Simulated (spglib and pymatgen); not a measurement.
# Ca3Ru2O7: a form to analyse

An unreduced description of a crystal follows.

```xyz
24
Lattice="5.3411 9.5807 3.6109 -7.3056 -6.9535 0.8733 11.3248 0.4844 -2.2064" Properties=species:S:1:pos:R:3 pbc="T T T"
Ca    10.3161     5.2529     0.7872
Ca     4.4124     3.0427     2.1472
Ca    13.6614     6.8855     0.5058
Ca     5.2713     8.5612     3.5228
Ca     1.0266     1.4860     2.3664
Ca     1.9655    -4.3020    -0.7153
O      7.3941    -1.5693    -0.1824
O      4.8953    -0.4119    -0.7108
O      2.1187    -0.3719    -0.0322
O     -1.1073    -2.2891     1.8465
O     -0.8631     0.4388     1.6285
O      6.8156     2.1261     2.0855
O      9.1845     6.5069     2.4753
O      7.5842     1.2120    -0.4842
O      4.1267     0.5022     1.8589
O      5.0122     6.3590     2.9029
O     12.4499     4.4958     0.3689
O     -2.2786    -4.6199     0.8092
O     -4.9945    -4.6367     1.5190
O      8.7370     3.6252     0.5256
Ru     5.6147    -2.2909    -0.6765
Ru    -2.4199    -0.7882     1.8071
Ru     6.8848     2.9504     0.2512
Ru     3.5946     0.9633    -0.0261
```

Task: Determine the space group and list the independent atoms.

Result: Orthorhombic, point group mm2, Pearson symbol oS48; the primitive cell holds 24 atoms. Sites, in one of the equivalent choices of origin:

Space group Cmc2₁ (No. 36); a = 19.520 Å, b = 5.377 Å, c = 5.556 Å, α = 90.00°, β = 90.00°, γ = 90.00°

```csv
atom,site,symmetry,x,y,z
Ca,8b,1,0.1884,0.2562,0.1939
Ca,4a,m..,0.0000,0.2661,0.3088
Ru,8b,1,0.4013,0.2526,0.2494
O,8b,1,0.1166,0.0496,0.4549
O,8b,1,0.0807,0.4480,0.0487
O,4a,m..,0.0000,0.1630,0.7294
O,8b,1,0.3014,0.1807,0.2700
```

Coordinates from mp-3258 of the Materials Project (computed, not measured). Worked out with spglib and pymatgen to 0.01 Å.
